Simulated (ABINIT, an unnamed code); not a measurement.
An unnamed-code input for a self-consistent single point of CdS (P1, 2 atoms in the cell) (DFT, PBE, plane waves, default PAW files):

Input for the unnamed code:
```yaml
# CdS
crystal:
  lattice:
    - [0.000000, 2.884096, 2.884096]
    - [2.884096, 0.000000, 2.884096]
    - [2.884096, 2.884096, 0.000000]
  atoms:
    - { symbol: Cd, position: [-0.005536, 0.002441, -0.002080] }
    - { symbol: S, position: [0.255536, 0.247559, 0.252080] }
basis:
  ecutwfc: 420.0
kpoints:
  mp_grid: { grid: [7, 7, 7] }
hamiltonian:
  xc: pbe
  pseudopotentials: { kind: paw }
scf:
  occupations: { method: fermi_dirac, width: 0.05 }
output:
  forces: true
  eigenvalues: true
  stress: true
```

**Question.** Give the ABINIT input for the same structure, mesh, smearing and functional.

**Answer.** This is the input that was run; spellings and numerical settings could be chosen otherwise.

```
# CdS, JTH v2.0 PBE PAW
pp_dirpath "./"
pseudos "Cd.GGA_PBE-JTH.xml, S.GGA_PBE-JTH.xml"
acell 3*1.0 Angstrom
rprim
         0.0000000000    2.8840960000    2.8840960000
         2.8840960000    0.0000000000    2.8840960000
         2.8840960000    2.8840960000    0.0000000000
natom 2
ntypat 2
znucl 48 16
typat 1 2
xred
         0.9944640000    0.0024410000    0.9979200000
         0.2555360000    0.2475590000    0.2520800000
ecut 42 Ry
pawecutdg 84 Ry
occopt 3
tsmear 0.00183747
nband 14
kptopt 1
ngkpt 7 7 7
nshiftk 1
shiftk 0 0 0
nstep 100
tolvrs 1.0e-11
prtwf 0
prtden 0
prtvol 1
enunit 1
```

Basis, cutoffs, solver keys and any potentials are the target program's own. This input uses DFT, PBE, plane waves, PAW (JTH v2.0 PBE PAW).

The starting cell comes from a database of computed structures (which also holds hypothetical and non-ambient phases and stackings), without a prior relaxation at this level. Its atoms were displaced at random from the sites of space group no. 216. For this run, on top of that: lattice scaled by 0.98.
